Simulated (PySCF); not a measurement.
Gas-phase reaction: SnHF3 + HF = SnH2 + 2 F2

Computed with PySCF and rigid-rotor harmonic-oscillator thermochemistry at 1 bar. † marks an energy on the PBE0/def2-TZVP geometry and frequencies. MP2 and CCSD(T) freeze the core. All species are closed-shell singlets. B3LYP is the form with VWN-RPA correlation. Sn: scalar-relativistic def2 core potential, no spin-orbit coupling. SnHF3, SnH2: computed as isolated molecules; such fragments, hydroxides, amides, oligomers or adducts are transient or little studied in the gas. MP2 isn't extrapolated to the basis-set limit; its ΔH°(298 K) is 1313.9 kJ in def2-SVP and 1354.6 kJ in def2-TZVPP. CCSD(T) isn't extrapolated to the basis-set limit; its ΔH°(298 K) is 1222.9 kJ in def2-SVP and 1282.5 kJ in def2-TZVPP. The harmonic model lacks anharmonicity and excited electronic states, which grow with temperature; levels with a mode under 35 cm⁻¹ are left out.

ΔH° and ΔS° at 298 K: B3LYP/def2-TZVP† 1247 kJ, 147 J/K; CCSD(T)/def2-SVP† 1223 kJ, 147 J/K; M06-2X/def2-TZVP† 1351 kJ, 147 J/K; MP2/def2-SVP† 1314 kJ, 147 J/K.

Problem. With the heat capacities included, give log10 K (1 bar) at 500, 600, 1400, 1800, 2500 K from B3LYP/def2-TZVP†, CCSD(T)/def2-SVP†, M06-2X/def2-TZVP†, MP2/def2-SVP†.

Solution. 
```tsv
T (K)	B3LYP/def2-TZVP†	CCSD(T)/def2-SVP†	M06-2X/def2-TZVP†	MP2/def2-SVP†
500	-122.7	-120.1	-133.5	-129.6
600	-101.0	-98.9	-110.0	-106.8
1400	-39.3	-38.4	-43.2	-41.8
1800	-29.0	-28.3	-32.1	-31.0
2500	-19.1	-18.5	-21.2	-20.4
```
